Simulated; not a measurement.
# Elastic response of Al2P3H3O9 (P6_3/m) (136 atoms)

Aim: relax Al2P3H3O9 (P6_3/m) (136 atoms), then change its volume and shape to read moduli from the stress.

Method: Kohn-Sham DFT, PBE+D4, PAW (set soft_2), plane waves.

**1. The starting structure**

The cell holds 136 atoms: 16 Al, 24 H, 24 P and 72 O. Cell: a = 15.716 Å, b = 15.716 Å, c = 7.086 Å, α = 90.0°, β = 90.0°, γ = 120.0°. It derives from Al2P3H3O9 (P6_3/m), repeated 2×2×1. Al2P3H3O9, space group P6_3/m, structure from the Crystallography Open Database, 2 x 2 x 1 conventional cells; every coordinate displaced by a Gaussian of 0.03 Å; bonds to H set to neutron lengths (C-H 1.089, N-H 1.015, O-H 0.983, B-H 1.19 Å) where the listed ones are shorter.

**2. Single point at the start**

A single point comes first, to see the forces before anything moves.

input.yaml reads:

```yaml
crystal:
  lattice:
    - [15.716, 0.0, 0.0]
    - [-7.858, 13.61046, 0.0]
    - [0.0, 0.0, 7.086]
  atoms:
    - { symbol: Al, position: [0.16892, 0.33339, 0.94855] }
    - { symbol: Al, position: [0.33376, 0.16707, 0.4415] }
    - { symbol: Al, position: [0.32902, 0.16325, 0.05984] }
    - { symbol: Al, position: [0.16588, 0.33363, 0.54739] }
    - { symbol: H, position: [0.09262, 0.091, 0.24616] }
    - { symbol: H, position: [0.41181, 0.00787, 0.24279] }
    - { symbol: H, position: [0.49708, 0.40806, 0.24678] }
    - { symbol: H, position: [0.40649, 0.41266, 0.7495] }
    - { symbol: H, position: [0.08921, 0.49388, 0.75475] }
    - { symbol: H, position: [0.00599, 0.09607, 0.74945] }
    - { symbol: P, position: [0.02812, 0.34688, 0.25305] }
    - { symbol: P, position: [0.15128, 0.17624, 0.2531] }
    - { symbol: P, position: [0.31925, 0.47225, 0.24646] }
    - { symbol: P, position: [0.47212, 0.15193, 0.75323] }
    - { symbol: P, position: [0.34132, 0.31854, 0.74708] }
    - { symbol: P, position: [0.17644, 0.02423, 0.74588] }
    - { symbol: O, position: [0.08207, 0.35814, 0.06796] }
    - { symbol: O, position: [0.1404, 0.22196, 0.06834] }
    - { symbol: O, position: [0.2776, 0.4137, 0.06347] }
    - { symbol: O, position: [0.41504, 0.13788, 0.57086] }
    - { symbol: O, position: [0.36252, 0.28032, 0.56519] }
    - { symbol: O, position: [0.22083, 0.08257, 0.56702] }
    - { symbol: O, position: [0.41832, 0.1364, 0.92744] }
    - { symbol: O, position: [0.36216, 0.27582, 0.92795] }
    - { symbol: O, position: [0.22347, 0.08683, 0.92932] }
    - { symbol: O, position: [0.08271, 0.35778, 0.42843] }
    - { symbol: O, position: [0.13555, 0.22007, 0.43066] }
    - { symbol: O, position: [0.27771, 0.41309, 0.42604] }
    - { symbol: O, position: [0.43362, 0.23947, 0.2479] }
    - { symbol: O, position: [0.25988, 0.18929, 0.24359] }
    - { symbol: O, position: [0.3114, 0.06825, 0.24647] }
    - { symbol: O, position: [0.06926, 0.25925, 0.75152] }
    [... 98 atom lines left out ...]
    - { symbol: O, position: [0.93079, 0.74181, 0.25015] }
    - { symbol: O, position: [0.75677, 0.69039, 0.23967] }
    - { symbol: O, position: [0.80777, 0.56772, 0.25285] }
    - { symbol: O, position: [0.56781, 0.75987, 0.74754] }
    - { symbol: O, position: [0.74074, 0.80737, 0.74704] }
    - { symbol: O, position: [0.69172, 0.93351, 0.74179] }
kpoints:
  mp_grid: { grid: [1, 1, 2] }
hamiltonian:
  xc: pbe
  dispersion: d4
scf:
  occupations: { method: fermi_dirac, width: 0.025 }
output:
  forces: true
```

On the command line:

```sh
$ dft run input.yaml --threads 8 --pin off --max-ram 15872MiB --backend cpu --events-out ev --progress --plain --runs-dir out
```

Numbers of over 12 decimals in the logs are rounded to 6 here.

The log of the run:

```text
Engine: dft, aarch64-unknown-linux-gnu
Pseudopotentials: kind: paw
Pseudopotential: Al, paw, valence charge 3, recommended cutoff 420 eV (normal), Al.paw
Pseudopotential: H, paw, valence charge 1, recommended cutoff 420 eV (normal), H.paw
Pseudopotential: P, paw, valence charge 5, recommended cutoff 420 eV (normal), P.paw
Pseudopotential: O, paw, valence charge 6, recommended cutoff 420 eV (normal), O.paw
Functional definition: PBE
  parameter kappa = 0.804
  parameter beta = 0.066725
  exchange = pbe_x(kappa = kappa, mu = beta*pi^2/3)
  correlation = pbe_c(beta = beta)
Crystal: 136 atoms, lattice volume = 1515.709 Å³
Basis set: ecut = 420 eV, 29669 PW (Γ), exchange–correlation on 216×216×96 points (8 copies of the dense FFT grid, shifted against one another)
Bands: 448, of which v1, the nominal top of the filled ones, is band 312 counted from 1 (311 counted from 0)
Symmetry: 1 space group operations
Space group: P1 (ITA 1), of the structure as read, at distance tolerance 1.1e-4 Å
k-points: 2
Non-local potential: Al, projectors of the file, l = 0: 2, l = 1: 2, l = 2: 1
Non-local potential: H, projectors of the file, l = 0: 2, l = 1: 1
Non-local potential: P, projectors of the file, l = 0: 2, l = 1: 2, l = 2: 2
Non-local potential: O, projectors of the file, l = 0: 2, l = 1: 2, l = 2: 1
PAW form: soft (Blöchl's): semilocal exchange-correlation on the pseudo side does not see the compensation charge
PAW one-centre angular grid: Al, 110 points (default); XC on 64 Gauss nodes
PAW one-centre angular grid: H, 110 points (default); XC on 64 Gauss nodes
PAW one-centre angular grid: P, 110 points (default); XC on 64 Gauss nodes
PAW one-centre angular grid: O, 110 points (default); XC on 64 Gauss nodes
Initial density: superposition of atomic densities (neutral atoms: chi_scale 0, normalization atom), corrected by the library's trained network
Initial wavefunctions: pseudopotential atomic-orbital guess
Functional: x = pbe(κ = 0.804, μ = 0.219515), c = pbe(β = 0.066725)
SCF iter   1: F=—  HF=-68081.178179 eV  |F-HF|=—  |Δ(HF+E_count)|=         —  Δρ=2.40e-3  dr2=6.62e-2  ethr=1.77e-3  ⟨swp⟩=7.0  Hψ=4747  notcnv=0  defer=159
preconditioner: auto → Resta (q_TF=auto, 2.353 Å⁻¹)  ε∞=3.0  [insulator: Δε(μ)=6.317 eV  Ē_g=16.713 eV  σ=0.025 eV  W_gap=1.00  n_scr=334 (ndim 8)  ℏωp=23.8 eV  f_vac=0.133  D(μ)=0.00/eV (n_scr^D=0)  ε∞_Penn≈3.0]
SCF iter   2: F=—  HF=-68081.209626 eV  |F-HF|=—  |Δ(HF+E_count)|=   3.14e-2  Δρ=1.27e-3  dr2=1.84e-2  ethr=1.06e-5  ⟨swp⟩=3.0  Hψ=1548  notcnv=0  defer=260
SCF iter   3: F=—  HF=-68081.227586 eV  |F-HF|=—  |Δ(HF+E_count)|=   1.80e-2  Δρ=4.78e-4  dr2=4.00e-3  ethr=2.95e-6  ⟨swp⟩=5.0  Hψ=1134  notcnv=0  defer=86
automatic band count: iteration 3 solves 361 bands in place of 448: the levels show a gap, and the empty bands left out lie too high to hold charge; the band table lists the bands solved (type scf.n_extra_bands for more)
SCF iter   4: F=—  HF=-68081.229109 eV  |F-HF|=—  |Δ(HF+E_count)|=   1.52e-3  Δρ=1.36e-4  dr2=3.29e-4  ethr=6.41e-7  ⟨swp⟩=4.0  Hψ=1147  notcnv=0  defer=86
SCF iter   5: F=—  HF=-68081.229332 eV  |F-HF|=—  |Δ(HF+E_count)|=   2.23e-4  Δρ=9.15e-5  dr2=1.06e-4  ethr=5.26e-8  ⟨swp⟩=2.0  Hψ=1185  notcnv=0  defer=86
SCF iter   6: F=—  HF=-68081.229309 eV  |F-HF|=—  |Δ(HF+E_count)|=   2.23e-5  Δρ=2.55e-5  dr2=8.87e-6  ethr=1.70e-8  ⟨swp⟩=2.0  Hψ=1239  notcnv=0  defer=86
SCF iter   7: F=—  HF=-68081.231136 eV  |F-HF|=—  |Δ(HF+E_count)|=   1.83e-3  Δρ=8.76e-6  dr2=1.10e-6  ethr=1.42e-9  ⟨swp⟩=2.0  Hψ=1259  notcnv=0  defer=86
SCF iter   8: F=—  HF=-68081.231137 eV  |F-HF|=—  |Δ(HF+E_count)|=   6.23e-7  Δρ=3.77e-6  dr2=1.91e-7  ethr=1.77e-10  ⟨swp⟩=2.0  Hψ=1222  notcnv=0  defer=86
SCF iter   9: F=-68081.231137 eV  HF=-68081.231137 eV  |F-HF|=2.66e-8  |Δ(HF+E_count)|=   5.59e-8  Δρ=2.12e-6  dr2=5.51e-8  ethr=1.60e-11  ⟨swp⟩=5.0  Hψ=2398  notcnv=0
SCF 1 converged in 9 iterations: F = -68081.231137 eV  dr2 = 5.51e-8
  greatest PAW one-centre occupation: 0.872 electrons in one spin orbital (limit 2), on the O atom at site 94 (counted from 0), in its partial waves of l = 0
SCF converged after 9 iterations
Free energy (F): -68081.231137 eV
Harris-Foulkes:  -68081.231137 eV  (|F-HF|=2.66e-8)
Internal energy: -68081.231137 eV  (E = F + TS)
E sigma→0 (E₀):  -68081.231137 eV
Fermi energy:    5.974772 eV
--- Per-component energies (eV) ---
  E_band       = -2634.050394
  E_kinetic    = 15560.980799
  E_local      = -43590.506926  (includes V_loc(G=0)·N_el)
  E_nonlocal   = 4419.666189
  E_hartree    = 16502.336397
  E_xc         = -7751.153025
  E_vxc        = -9124.164191  (∫ρ·V_xc dr)
  E_paw        = -32601.366159  (= ΣΔE_a)
  E_vpaw       = -2904.833751  (= ΣTr[D̂ρ^β])
  E_aug_tail   = 0.145853  (compensation charges beyond the density's cutoff)
  E_ewald      = -20599.700712
  E_disp       = -21.633553  (pairwise vdW)
  E_smearing   = -0.000000  (= −TS)
  E_closure    = -0.000000  (closes the sum)
  Σ components = -68081.231137   (vs F -68081.231137, Δ=0.00e0)
--- Forces (eV/Å), atoms counted from 1 ---
  atom   1  Al    -1.13762838    -0.58400068    -1.12125065
  atom   2  Al     0.29686632     0.25358458     0.33510209
  atom   3  Al     1.27236989     0.92053628    -0.79023878
  atom   4  Al     0.30971271    -0.19321024     1.87933186
  atom   5  H     -1.62829498    -7.93094193    -0.11686750
  atom   6  H      4.60229968     1.45120134     0.01508548
  atom   7  H     -3.41378957     2.88563066     0.02492671
  atom   8  H      0.48940703     2.43648574     0.06997764
  atom   9  H     -1.48681073    -0.51320147    -0.02482515
  atom  10  H      6.05544710    -5.32996659     0.06679083
  atom  11  P      0.93369516    -3.85462771    -2.69648683
  atom  12  P      2.88092862     9.17835855    -1.56256616
  atom  13  P     -5.49141851    -0.79221179    -0.93809931
  atom  14  P     -1.65262043     4.64055914    -3.25607681
[...]
atom 135  O     -0.04236353    -0.04496669     0.23226971
  atom 136  O      0.78064023    -1.16522450     0.96876796
  max |Σ_I F_I| component: 2.53e-5 eV/Å
```

Elapsed: 32 s, on 8 threads of Arm Neoverse V1, shared host; peak memory 6.2 GiB; 3.6 min of CPU time.

The r.m.s. force at the start is 1.9 eV/Å.

**3. Cell and atoms relaxed**

Cell and atoms are freed together, to release stress as well as forces.

input.yaml reads:

```yaml
crystal:
  lattice:
    - [15.716, 0.0, 0.0]
    - [-7.858, 13.61046, 0.0]
    - [0.0, 0.0, 7.086]
  atoms:
    [... the 136 atom lines of step 2 ...]
kpoints:
  mp_grid: { grid: [1, 1, 2] }
hamiltonian:
  xc: pbe
  dispersion: d4
scf:
  occupations: { method: fermi_dirac, width: 0.025 }
output:
  forces: true
relax:
  f_tol: 0.05
  max_steps: 150
  cell: {}
```

The log of the run:

```text
[...]
Crystal: 136 atoms, lattice volume = 1515.709 Å³
Basis set: ecut = 420 eV, 29669 PW (Γ), exchange–correlation on 216×216×96 points (8 copies of the dense FFT grid, shifted against one another)
Bands: 448, of which v1, the nominal top of the filled ones, is band 312 counted from 1 (311 counted from 0)
Symmetry: 1 space group operations
[...]
k-points: 2
[...]
SCF iter   1: F=—  HF=-68081.178180 eV  |F-HF|=—  |Δ(HF+E_count)|=         —  Δρ=2.40e-3  dr2=6.62e-2  ethr=1.77e-3  ⟨swp⟩=7.0  Hψ=4747  notcnv=0  defer=159
[...]
SCF iter   8: F=—  HF=-68081.231137 eV  |F-HF|=—  |Δ(HF+E_count)|=   6.22e-7  Δρ=3.71e-6  dr2=1.86e-7  ethr=1.76e-10  ⟨swp⟩=2.0  Hψ=1222  notcnv=0  defer=260
SCF iter   9: F=-68081.231137 eV  HF=-68081.231137 eV  |F-HF|=2.70e-8  |Δ(HF+E_count)|=   5.74e-8  Δρ=2.12e-6  dr2=5.50e-8  ethr=1.60e-11  ⟨swp⟩=4.0  Hψ=2501  notcnv=0
SCF 1 converged in 9 iterations: F = -68081.231137 eV  dr2 = 5.50e-8
[...]
relax step   1: F+E_penalty+E_count = -68081.23113687 eV  Δ(F+E_penalty+E_count) = +0.000e0 eV  max|allowed force component| = 9.951e0 eV/Å  Δτ_max = 0.0000 Å  P = +7.952 GPa  Ω = 1515.709 Å³  (9 SCF iters, dr2 threshold 1.00e-7 eV, accepted)
[... from here on, the SCF cycles and remarks between the steps are left out ...]
relax step   2: F+E_penalty+E_count = -68089.23052177 eV  Δ(F+E_penalty+E_count) = -7.999e0 eV  max|allowed force component| = 4.255e0 eV/Å  Δτ_max = 0.1212 Å  P = +3.389 GPa  Ω = 1518.607 Å³  energy of the carried Pulay correction = -1.066e-2 eV  (7 SCF iters, dr2 threshold 1.36e-5 eV, accepted)
relax step   3: F+E_penalty+E_count = -68091.59244905 eV  Δ(F+E_penalty+E_count) = -2.362e0 eV  max|allowed force component| = 1.148e0 eV/Å  Δτ_max = 0.2000 Å  P = -0.768 GPa  Ω = 1521.918 Å³  energy of the carried Pulay correction = -2.281e-2 eV  (7 SCF iters, dr2 threshold 1.36e-5 eV, accepted)
relax step   4: F+E_penalty+E_count = -68092.16293413 eV  Δ(F+E_penalty+E_count) = -5.705e-1 eV  max|allowed force component| = 3.153e-1 eV/Å  Δτ_max = 0.0635 Å  P = +0.198 GPa  Ω = 1508.731 Å³  energy of the carried Pulay correction = +2.575e-2 eV  (7 SCF iters, dr2 threshold 1.36e-5 eV, accepted)
relax step   5: F+E_penalty+E_count = -68092.21033871 eV  Δ(F+E_penalty+E_count) = -4.740e-2 eV  max|allowed force component| = 1.583e-1 eV/Å  Δτ_max = 0.0571 Å  P = -0.083 GPa  Ω = 1512.113 Å³  energy of the carried Pulay correction = +1.326e-2 eV  (6 SCF iters, dr2 threshold 6.21e-6 eV, accepted)
relax step   6: F+E_penalty+E_count = -68092.22997460 eV  Δ(F+E_penalty+E_count) = -1.964e-2 eV  max|allowed force component| = 9.359e-3 eV/Å  Δτ_max = 0.0217 Å  P = +0.014 GPa  Ω = 1510.519 Å³  energy of the carried Pulay correction = +1.914e-2 eV  (6 SCF iters, dr2 threshold 1.57e-6 eV, accepted)
relax step   7: F+E_penalty+E_count = -68092.19342659 eV  Δ(F+E_penalty+E_count) = +3.655e-2 eV  max|allowed force component| = 9.233e-3 eV/Å  Δτ_max = 0.0000 Å  P = -0.012 GPa  Ω = 1510.519 Å³  stress off target by 6.55e-2 GPa  SCF on the basis re-selected at this cell (its energy is not comparable with the rows above)  (6 SCF iters)
relax step   8: F+E_penalty+E_count = -68092.19803214 eV  Δ(F+E_penalty+E_count) = -4.606e-3 eV  max|allowed force component| = 2.967e-3 eV/Å  Δτ_max = 0.0043 Å  P = +0.002 GPa  Ω = 1509.513 Å³  energy of the carried Pulay correction = +4.075e-3 eV  (7 SCF iters, dr2 threshold 1.07e-8 eV, accepted)
relax step   9: F+E_penalty+E_count = -68092.19063574 eV  Δ(F+E_penalty+E_count) = +7.396e-3 eV  max|allowed force component| = 2.935e-3 eV/Å  Δτ_max = 0.0000 Å  P = -0.001 GPa  Ω = 1509.513 Å³  stress off target by 4.24e-3 GPa  SCF on the basis re-selected at this cell (its energy is not comparable with the rows above)  (4 SCF iters)
[...]
SCF converged after 4 iterations
Free energy (F): -68092.190636 eV
[...]
Internal energy: -68092.190636 eV  (E = F + TS)
E sigma→0 (E₀):  -68092.190636 eV
Fermi energy:    5.909798 eV
[...]
Σ components = -68092.190636   (vs F -68092.190636, Δ=0.00e0)
--- Forces (eV/Å), atoms counted from 1 ---
  atom   1  Al     0.00039505     0.00132859     0.00192161
  atom   2  Al    -0.00027488    -0.00076219     0.00196735
  atom   3  Al     0.00039157     0.00038200    -0.00228017
  atom   4  Al    -0.00055313     0.00092047    -0.00217019
[...]
atom 136  O      0.00063349     0.00176487    -0.00056417
  max |Σ_I F_I| component: 1.91e-6 eV/Å
--- Stress (GPa, compression-positive) ---
       -0.001825      -0.000032      -0.000935
       -0.000035      -0.004111       0.000975
       -0.000934       0.000975       0.003475
  P = ⅓ Tr σ = -0.0008 GPa (-0.008 kbar)
--- Relaxed structure (7 steps of the walk, 7 accepted, 2 SCFs on fresh bases) ---
  F+E_penalty+E_count = -68092.19063574 eV   max|allowed force component| = 2.935e-3 eV/Å   (the final SCF, on the basis selected at the relaxed cell)
  cell:  # Å, volume = 1509.5126 Å³
    - [15.620601, -0.000344149, 0.000215207]
    - [-7.810599, 13.531364, -0.000403429]
    - [9.70321330036505e-5, -0.000154016, 7.141722]
  atoms:
    - { symbol: Al, position: [0.166428, 0.333122, 0.944345] }
    - { symbol: Al, position: [0.333194, 0.166568, 0.444335] }
    - { symbol: Al, position: [0.333174, 0.166552, 0.054980] }
    - { symbol: Al, position: [0.166413, 0.333117, 0.554988] }
[...]
- { symbol: O, position: [0.692946, 0.933508, 0.749661] }
```

Wall time 4 min (8 threads); peak memory 6.2 GiB; 29 min of CPU time.

The relaxation converged after 7 steps, with a largest force component of 0.0029 eV/Å.

**4. Single point at the relaxed geometry**

One more single point at the end of the walk gives the fuller output and checks the residual forces.

input.yaml reads:

```yaml
crystal:
  lattice:
    - [15.6206, -0.00034, 0.00022]
    - [-7.8106, 13.53136, -0.0004]
    - [0.0001, -0.00015, 7.14172]
  atoms:
    - { symbol: Al, position: [0.16643, 0.33312, 0.94435] }
    - { symbol: Al, position: [0.33319, 0.16657, 0.44434] }
    - { symbol: Al, position: [0.33317, 0.16655, 0.05498] }
    - { symbol: Al, position: [0.16641, 0.33312, 0.55499] }
    - { symbol: H, position: [0.08671, 0.07649, 0.24964] }
    - { symbol: H, position: [0.42316, 0.01007, 0.24963] }
    [... 124 atom lines left out ...]
    - { symbol: O, position: [0.93344, 0.74032, 0.24973] }
    - { symbol: O, position: [0.75937, 0.69332, 0.24972] }
    - { symbol: O, position: [0.8064, 0.56631, 0.24969] }
    - { symbol: O, position: [0.56589, 0.75949, 0.74964] }
    - { symbol: O, position: [0.73994, 0.80647, 0.74965] }
    - { symbol: O, position: [0.69295, 0.93351, 0.74966] }
kpoints:
  mp_grid: { grid: [1, 1, 2] }
hamiltonian:
  xc: pbe
  dispersion: d4
scf:
  occupations: { method: fermi_dirac, width: 0.025 }
output:
  forces: true
  stress: true
  populations: intrinsic
  dos:
    method: { smearing: { sigma: 0.15 } }
    de: 0.1
    projected: { site_lists: { Al: [Al], H: [H], O: [O], P: [P] } }
  eigenvalues: true
  write_density: true
  write_potential: true
  volumetric_format: npy
  elf: true
```

The log of the run:

```text
[...]
Crystal: 136 atoms, lattice volume = 1509.512 Å³
Basis set: ecut = 420 eV, 29525 PW (Γ), exchange–correlation on 216×216×96 points (8 copies of the dense FFT grid, shifted against one another)
Bands: 448, of which v1, the nominal top of the filled ones, is band 312 counted from 1 (311 counted from 0)
Symmetry: 1 space group operations
[...]
k-points: 2
[...]
SCF iter   1: F=—  HF=-68092.155911 eV  |F-HF|=—  |Δ(HF+E_count)|=         —  Δρ=2.19e-3  dr2=5.89e-2  ethr=1.77e-3  ⟨swp⟩=7.0  Hψ=4717  notcnv=0  defer=122
[...]
SCF iter   8: F=-68092.190633 eV  HF=-68092.190633 eV  |F-HF|=6.49e-8  |Δ(HF+E_count)|=   5.39e-7  Δρ=1.84e-6  dr2=5.32e-8  ethr=1.60e-11  ⟨swp⟩=21.5  Hψ=9029  notcnv=0
SCF 1 converged in 8 iterations: F = -68092.190633 eV  dr2 = 5.32e-8
[...]
SCF converged after 8 iterations
Free energy (F): -68092.190633 eV
[...]
Internal energy: -68092.190633 eV  (E = F + TS)
E sigma→0 (E₀):  -68092.190633 eV
Fermi energy:    5.909834 eV
[...]
--- Forces (eV/Å), atoms counted from 1 ---
  atom   1  Al    -0.00093258     0.00186560     0.00207728
  atom   2  Al     0.00220685    -0.00050045     0.00204011
  atom   3  Al     0.00182954     0.00070179    -0.00229651
  atom   4  Al     0.00007503     0.00066836    -0.00302925
  atom   5  H      0.00015699     0.00063700    -0.00001450
  atom   6  H     -0.00058433    -0.00029537    -0.00004212
  atom   7  H      0.00086836    -0.00095627     0.00025706
  atom   8  H     -0.00118930     0.00108936     0.00039349
  atom   9  H      0.00197698     0.00041510    -0.00019428
  atom  10  H     -0.00161371     0.00123001    -0.00034555
  atom  11  P      0.00263650     0.00234327     0.00063688
  atom  12  P     -0.00528869    -0.00082820    -0.00131309
  atom  13  P      0.00112682     0.00242638    -0.00272746
  atom  14  P     -0.00080638    -0.00129926    -0.00141524
[...]
atom 135  O      0.00434457    -0.00022022    -0.00005909
  atom 136  O     -0.00064217     0.00140740    -0.00059921
  max |Σ_I F_I| component: 8.05e-6 eV/Å
--- Stress (GPa, compression-positive) ---
       -0.002393      -0.000624      -0.001056
       -0.000627      -0.003928       0.000998
       -0.001056       0.000998       0.001097
  P = ⅓ Tr σ = -0.0017 GPa (-0.017 kbar)
--- Band table (eV) ---
[...]
--- intrinsic populations: 136 sites ---
  site symbol       q [e]
     0     Al      1.7414
     1     Al      1.7414
     2     Al      1.7414
[...]
135      O      6.8692
  spilling = 0.000000 (of n_electrons = 624.000000)
```

Elapsed: 65 s, on 8 threads; peak memory 6.1 GiB; 7.5 min of CPU time.

Numbers from this run:

```
free energy                                      : -68092.1906 eV
free energy per atom                             : -500.6779 eV/atom
SCF cycles                                       : 8
pressure                                         : -0.001741 GPa
r.m.s. force component                           : 0.00178 eV/Å
longest force                                    : 0.01054 eV/Å
Fermi energy                                     : 5.91 eV
gap (highest filled to lowest empty level) : 6.374 eV
```

(Part 1 of 3 ends here.)

[Logs are printed without paths, hosts, clocks, repeated set-up lines and the standing remarks that a program may print on its own settings, such as how far it seeks lower states.]

[Hosts, paths, dates, database ids (printed as entryN), source tags and the programs' standing remarks are cut or masked in the printed files.]
